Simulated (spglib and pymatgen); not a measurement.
# Yb$_{3}$CeS$_{6}$ in P2₁/m

Space group P2₁/m (No. 11); a = 11.2579 Å, b = 4.1711 Å, c = 11.4113 Å, α = γ = 90.00°, β = 107.39°

| atom | site | symmetry | x | y | z |
|---|---|---|---|---|---|
| Yb | 2e | m | 0.6535 | 0.2500 | 0.0470 |
| Yb | 2e | m | 0.4266 | 0.2500 | 0.3247 |
| Yb | 2e | m | 0.0471 | 0.7500 | 0.1512 |
| Ce | 2e | m | 0.1746 | 0.7500 | 0.5281 |
| S | 2e | m | 0.2522 | 0.2500 | 0.7198 |
| S | 2e | m | 0.0399 | 0.2500 | 0.3939 |
| S | 2e | m | 0.4330 | 0.2500 | 0.1025 |
| S | 2e | m | 0.3664 | 0.2500 | 0.6051 |
| S | 2e | m | 0.8981 | 0.2500 | 0.0672 |
| S | 2e | m | 0.2782 | 0.7500 | 0.3399 |

How many optical modes are there at Γ, of which symmetry, and which show in IR and Raman spectra?

Point group 2/m, 20 atoms in the primitive cell, 60 modes. Γ = 20Ag + 10Bg + 10Au + 20Bu. Acoustic: Au + 2Bu. IR active: 9Au + 18Bu. Raman active: 20Ag + 10Bg. Silent: none. (Labels as in phonopy's character tables, standard setting.)

State what symmetry allows for the dielectric, piezoelectric and elastic tensors.


```
Item                                                                                                        Result
------------------------  ----------------------------------------------------------------------------------------
Point group                                                                                                    2/m
Centre of inversion                                                                                            yes
Chiral (Sohncke) group                                                                                          no
Spontaneous polarisation                                                                                 forbidden
Dielectric tensor                                                       4 independent; non-zero ε11, ε22, ε33, ε13
Piezoelectric tensor                                                                                      all zero
Elastic tensor            13 independent; non-zero C11, C12, C13, C15, C22, C23, C25, C33, C35, C44, C46, C55, C66
```

(Cartesian frame: b along y, a along x; Voigt indices.)

Coordinates from mp-563013 of the Materials Project (computed, not measured). (spglib and pymatgen; tolerance 0.01 Å.)
